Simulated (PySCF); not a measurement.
Gas-phase reaction: 2 KH = K2 + 2 H

Method: PySCF energies (xtb for GFN2) plus ideal-gas RRHO corrections (1 bar). 'Table' is the NASA 1993 thermochemical table (part measured, part estimated). After a fit of one offset per element over all species, the range-separated, M06-2X, PBE0/def2-QZVP and CCSD(T)/def2-TZVPP enthalpies, where run, lie to one side of the table for K2 (-20 kJ/mol): a fault of the table's entry, another state or a shared error of the levels is possible; this was not checked at source. † marks an energy on the PBE0/def2-TZVP geometry and frequencies; other levels use their own. CCSD(T) freezes the core. Open shells (unrestricted): H (multiplicity 2); the rest are closed-shell singlets. GFN2 has no spin-polarisation term. For K the outer core is correlated in a valence basis, which is rough. For this reaction the table lies outside the span of B3LYP, CCSD(T), M06-2X, MP2, PBE0, r2SCAN, ωB97M-V, ωB97X-V in their largest bases here; which side is off was not settled. CCSD(T) isn't extrapolated to the basis-set limit. The table's entry may be an old estimate for KH, K2 (not checked at source).

CCSD(T)/def2-TZVPP† gives ΔH°(298 K) = 271.2 kJ.

**Question.** What does GFN2-xTB give, and where does the table lie?

**Answer.** GFN2-xTB: 619.0 kJ. Table: 313.6 kJ.
